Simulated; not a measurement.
Some atoms of an NVE trajectory of composition Cu11Sn, cell Cu44Sn4, first heated far above this temperature, then brought to it [in the run: it was liquid; mean temperature 1534 K (target 1500 K); density 7.51 g/cm³, volume +8 % from the start cell's; mean pressure 0.9 GPa against a target of 0]; time step 3.0 fs, velocity Verlet. The numbers are results of PBE (plane waves, PAW), not measurements. On the run's last frame a denser k-mesh moved the forces by 0.048 eV/Å rms, the static pressure by 0.09 GPa and the free energy by 0 meV/atom, which is about how far such values are converged.

```tsv
atom	mass (u)	x y z (Å)	v (Å/fs)	F (eV/Å)
Cu7	63.546	4.94237 -1.19976 8.73087	0.005733 0.008621 0.003550	1.2043 1.9184 1.9494
Cu12	63.546	3.23118 4.64003 -2.19812	-0.002582 0.000375 -0.011206	0.4039 0.8389 -1.2697
Cu26	63.546	7.76548 2.16500 1.49848	0.004913 -0.005801 -0.002701	-0.0750 0.8237 1.2303
Cu36	63.546	1.45185 -2.11175 2.93006	-0.000313 -0.002927 0.000310	0.3736 0.7729 -1.7965
```

Question: Give their positions one step later.

Answer: x' = x + vΔt + FΔt²/(2m), with 1 eV/(Å·u) = 0.0096485 Å/fs².
```csv
atom,x' y' z' (Å)
Cu7,4.96039 -1.17258 8.74285
Cu12,3.22371 4.64173 -2.23261
Cu26,7.78017 2.14815 1.49122
Cu36,1.45117 -2.12001 2.92977
```
